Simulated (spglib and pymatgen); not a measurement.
## Li$_{2}$HIO structure problem

```cif
data_H4I4Li8O4
_chemical_formula_sum 'Li8 H4 I4 O4'
_space_group_name_H-M_alt 'Pnma'
_space_group_IT_number 62
_space_group_name_Hall '-P 2ac 2n'
_cell_length_a 10.49191
_cell_length_b 5.65137
_cell_length_c 6.67455
_cell_angle_alpha 90.000
_cell_angle_beta 90.000
_cell_angle_gamma 90.000
loop_
_space_group_symop_operation_xyz
  'x, y, z'
  '-x, -y, -z'
  '-x+1/2, -y, z+1/2'
  'x+1/2, y, -z+1/2'
  'x+1/2, -y+1/2, -z+1/2'
  '-x+1/2, y+1/2, z+1/2'
  '-x, y+1/2, -z'
  'x, -y+1/2, z'
loop_
_atom_site_label
_atom_site_type_symbol
_atom_site_symmetry_multiplicity
_atom_site_Wyckoff_symbol
_atom_site_fract_x
_atom_site_fract_y
_atom_site_fract_z
_atom_site_occupancy
Li1 Li 8 d 0.11068 0.50023 0.43918 1
H1 H 4 c 0.04420 0.25000 0.72584 1
I1 I 4 c 0.17471 0.25000 0.08401 1
O1 O 4 c 0.01885 0.25000 0.58403 1
```

Problem. List the strongest reflections for Cu Kα radiation (λ = 1.54184 Å).

Solution. Simulated powder pattern, Cu Kα, λ = 1.54184 Å (kinematic, ideal powder, no thermal factors, no anomalous dispersion; the 30 strongest lines at most, above 1 %, up to 2θ = 90°):

```json
[
 {"2θ (°)": "15.74", "d (Å)": "5.632", "I/Imax (%)": "7.8", "hkl": "(101)"},
 {"2θ (°)": "16.90", "d (Å)": "5.246", "I/Imax (%)": "14", "hkl": "(200)"},
 {"2θ (°)": "20.59", "d (Å)": "4.313", "I/Imax (%)": "18", "hkl": "(011)"},
 {"2θ (°)": "21.55", "d (Å)": "4.124", "I/Imax (%)": "16", "hkl": "(201)"},
 {"2θ (°)": "22.29", "d (Å)": "3.989", "I/Imax (%)": "100", "hkl": "(111)"},
 {"2θ (°)": "23.13", "d (Å)": "3.845", "I/Imax (%)": "59", "hkl": "(210)"},
 {"2θ (°)": "26.71", "d (Å)": "3.337", "I/Imax (%)": "10", "hkl": "(002)"},
 {"2θ (°)": "26.76", "d (Å)": "3.332", "I/Imax (%)": "16", "hkl": "(211)"},
 {"2θ (°)": "28.06", "d (Å)": "3.180", "I/Imax (%)": "28", "hkl": "(102)"},
 {"2θ (°)": "28.82", "d (Å)": "3.098", "I/Imax (%)": "40", "hkl": "(301)"},
 {"2θ (°)": "31.66", "d (Å)": "2.826", "I/Imax (%)": "20", "hkl": "(020)"},
 {"2θ (°)": "32.30", "d (Å)": "2.772", "I/Imax (%)": "18", "hkl": "(112)"},
 {"2θ (°)": "35.55", "d (Å)": "2.526", "I/Imax (%)": "5.9", "hkl": "(121)"},
 {"2θ (°)": "35.62", "d (Å)": "2.520", "I/Imax (%)": "8.6", "hkl": "(212)"},
 {"2θ (°)": "36.82", "d (Å)": "2.441", "I/Imax (%)": "6.1", "hkl": "(401)"},
 {"2θ (°)": "37.81", "d (Å)": "2.379", "I/Imax (%)": "17", "hkl": "(410)"},
 {"2θ (°)": "40.63", "d (Å)": "2.220", "I/Imax (%)": "20", "hkl": "(312)"},
 {"2θ (°)": "42.81", "d (Å)": "2.112", "I/Imax (%)": "21", "hkl": "(122)"},
 {"2θ (°)": "43.34", "d (Å)": "2.088", "I/Imax (%)": "29", "hkl": "(321)"},
 {"2θ (°)": "43.73", "d (Å)": "2.070", "I/Imax (%)": "11", "hkl": "(013)"},
 {"2θ (°)": "44.22", "d (Å)": "2.048", "I/Imax (%)": "10", "hkl": "(203)"},
 {"2θ (°)": "47.20", "d (Å)": "1.926", "I/Imax (%)": "11", "hkl": "(213)"},
 {"2θ (°)": "48.23", "d (Å)": "1.887", "I/Imax (%)": "9.9", "hkl": "(511)"},
 {"2θ (°)": "51.13", "d (Å)": "1.786", "I/Imax (%)": "10", "hkl": "(131)"},
 {"2θ (°)": "51.55", "d (Å)": "1.773", "I/Imax (%)": "6.3", "hkl": "(230)"},
 {"2θ (°)": "54.05", "d (Å)": "1.697", "I/Imax (%)": "7.2", "hkl": "(403)"},
 {"2θ (°)": "54.12", "d (Å)": "1.695", "I/Imax (%)": "7.3", "hkl": "(512)"},
 {"2θ (°)": "55.40", "d (Å)": "1.658", "I/Imax (%)": "7.3", "hkl": "(223)"},
 {"2θ (°)": "62.54", "d (Å)": "1.485", "I/Imax (%)": "5.9", "hkl": "(332)"},
 {"2θ (°)": "64.01", "d (Å)": "1.455", "I/Imax (%)": "9.5", "hkl": "(423)"}
]
```

The structure is the DFT-relaxed one (GGA, GGA+U or r2SCAN) of Materials Project entry mp-643069. Analysis: spglib and pymatgen, 0.01 Å.
